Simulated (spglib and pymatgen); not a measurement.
A powder of Rb2NaPdF6 is tetragonal.

Simulated powder pattern, Mo Kα, λ = 0.71073 Å (kinematic, ideal powder, no thermal factors, no anomalous dispersion; the 18 strongest lines at most, above 1 %, up to 2θ = 45°):

| 2θ (°) | I/Imax (%) |
|---|---|
| 8.07 | 41 |
| 13.11 | 100 |
| 13.38 | 48 |
| 15.65 | 11 |
| 16.18 | 20 |
| 18.17 | 26 |
| 18.97 | 46 |
| 22.64 | 23 |
| 23.13 | 43 |
| 26.39 | 32 |
| 26.96 | 15 |
| 29.05 | 11 |
| 30.08 | 10 |
| 30.21 | 10 |
| 32.70 | 15 |
| 34.93 | 12 |
| 35.48 | 12 |
| 35.81 | 12 |

Problem. What lattice and cell parameters give these lines?

Solution. Centring I, a = b = 6.0988 Å, c = 9.0008 Å, α = β = γ = 90.00°. Lines: 8.07° (101), 13.11° (112), 13.38° (200), 15.65° (211), 16.18° (202), 18.17° (004), 18.97° (220), 22.64° (204), 23.13° (312), 26.39° (224), 26.96° (400), 29.05° (116), 30.08° (332), 30.21° (420), 32.70° (404), 34.93° (316), 35.48° (424), 35.81° (512). The structure behind the pattern has space group I4/mmm (No. 139); the lines alone need not fix it.

The structure is the DFT-relaxed one (GGA, GGA+U or r2SCAN) of Materials Project entry mp-1205865. (spglib and pymatgen; tolerance 0.01 Å.)
